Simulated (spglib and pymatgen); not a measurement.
Space group P6₃/m (No. 176); a = 7.983 Å, b = 7.983 Å, c = 7.182 Å, α = 90.00°, β = 90.00°, γ = 120.00°

```json
[
 {"atom": "Al", "site": "4f", "symmetry": "3..", "x": "0.6667", "y": "0.3333", "z": "0.0546"},
 {"atom": "H", "site": "6h", "symmetry": "m..", "x": "0.1769", "y": "0.1646", "z": "0.2500"},
 {"atom": "P", "site": "6h", "symmetry": "m..", "x": "0.3134", "y": "0.3628", "z": "0.2500"},
 {"atom": "O", "site": "6h", "symmetry": "m..", "x": "0.6215", "y": "0.1382", "z": "0.2500"},
 {"atom": "O", "site": "12i", "symmetry": "1", "x": "0.2814", "y": "0.4453", "z": "0.0713"}
]
```

Task: Compute the powder pattern for neutron radiation (λ = 1.5401 Å).

Result: Simulated powder pattern, neutron, λ = 1.5401 Å (kinematic, ideal powder, no thermal factors, coherent scattering alone; the 30 strongest lines at most, above 1 %, up to 2θ = 90°):

| 2θ (°) | I/Imax (%) | hkl |
|---|---|---|
| 12.79 | 100 | (1 0 -1 0) |
| 25.50 | 30 | (1 1 -2 1) |
| 28.63 | 14 | (2 0 -2 1) |
| 34.28 | 28 | (2 1 -3 0) |
| 36.55 | 22 | (2 1 -3 1)+(1 2 -3 1) |
| 39.80 | 13 | (1 0 -1 3) |
| 41.09 | 9.1 | (3 0 -3 1) |
| 42.75 | 10 | (2 1 -3 2)+(1 2 -3 2) |
| 49.12 | 12 | (3 1 -4 1)+(1 3 -4 1) |
| 51.73 | 19 | (2 1 -3 3)+(1 2 -3 3) |
| 54.17 | 26 | (3 1 -4 2)+(1 3 -4 2) |
| 60.31 | 13 | (2 2 -4 3) |
| 61.39 | 17 | (1 4 -5 0)+(4 1 -5 0) |
| 61.94 | 12 | (3 1 -4 3)+(1 3 -4 3) |
| 64.12 | 6.8 | (2 3 -5 2)+(3 2 -5 2) |
| 67.24 | 9.4 | (1 4 -5 2)+(4 1 -5 2) |
| 69.47 | 8.0 | (1 1 -2 5) |
| 70.98 | 7.7 | (2 0 -2 5) |
| 71.24 | 11 | (2 3 -5 3)+(3 2 -5 3) |
| 71.97 | 10 | (3 1 -4 4)+(1 3 -4 4) |
| 75.44 | 9.8 | (1 2 -3 5)+(2 1 -3 5) |
| 76.66 | 10 | (1 5 -6 0)+(5 1 -6 0) |
| 77.69 | 8.2 | (4 2 -6 2)+(2 4 -6 2) |
| 78.36 | 6.8 | (3 0 -3 5) |
| 80.06 | 7.7 | (5 0 -5 3) |
| 82.02 | 10 | (5 1 -6 2)+(1 5 -6 2) |
| 84.11 | 11 | (3 1 -4 5)+(1 3 -4 5) |
| 84.36 | 14 | (2 4 -6 3)+(4 2 -6 3) |
| 88.64 | 24 | (1 5 -6 3)+(5 1 -6 3) |
| 89.47 | 7.2 | (5 2 -7 1)+(2 5 -7 1) |

Structure: Materials Project mp-23995, relaxed with DFT. (spglib and pymatgen; tolerance 0.01 Å.)
